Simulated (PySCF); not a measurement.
Gas-phase reaction: 2 TiCl3NH2 + Cl2 + N2 → 2 TiCl4 + 4 NH

Energies from PySCF, thermal terms from the rigid-rotor harmonic-oscillator model, ideal gas at 1 bar. † marks an energy on the PBE0/def2-TZVP geometry and frequencies; other levels use their own. MP2 freezes the core. 6-31G* has spherical d functions here. Open shells (unrestricted): NH (multiplicity 3); the rest are closed-shell singlets. B3LYP is the form with VWN-RPA correlation. TiCl3NH2: computed as isolated molecules; such fragments, hydroxides, amides, oligomers or adducts are transient or little studied in the gas. MP2 isn't extrapolated to the basis-set limit; its ΔH°(298 K) is 1174.4 kJ in def2-SVP and 1243.7 kJ in def2-TZVPP. The harmonic model lacks anharmonicity and excited electronic states, which grow with temperature; levels with a mode under 35 cm⁻¹ are left out. Soft modes under 120 cm⁻¹ make the harmonic entropy rough for TiCl3NH2, TiCl4.

ΔH° and ΔS° at 298 K: B3LYP/6-31G* 1155 kJ, 237 J/K; B3LYP/def2-TZVP† 1168 kJ, 235 J/K; BLYP/def2-TZVP† 1201 kJ, 235 J/K; MP2/def2-SVP† 1174 kJ, 235 J/K; MP2/def2-TZVPP† 1244 kJ, 235 J/K; PBE/def2-SVP 1257 kJ, 235 J/K.

**Question.** With the heat capacities included, give log10 K (1 bar) at 500, 1000, 1200, 1400, 2000 K from B3LYP/6-31G*, B3LYP/def2-TZVP†, BLYP/def2-TZVP†, MP2/def2-SVP†, MP2/def2-TZVPP†, PBE/def2-SVP.

**Answer.** 
| T (K) | B3LYP/6-31G* | B3LYP/def2-TZVP† | BLYP/def2-TZVP† | MP2/def2-SVP† | MP2/def2-TZVPP† | PBE/def2-SVP |
|---|---|---|---|---|---|---|
| 500 | -108.2 | -109.7 | -113.1 | -110.3 | -117.6 | -118.9 |
| 1000 | -47.8 | -48.6 | -50.3 | -48.9 | -52.5 | -53.2 |
| 1200 | -37.7 | -38.4 | -39.8 | -38.7 | -41.7 | -42.3 |
| 1400 | -30.6 | -31.2 | -32.4 | -31.4 | -34.0 | -34.5 |
| 2000 | -17.7 | -18.2 | -19.1 | -18.4 | -20.2 | -20.6 |
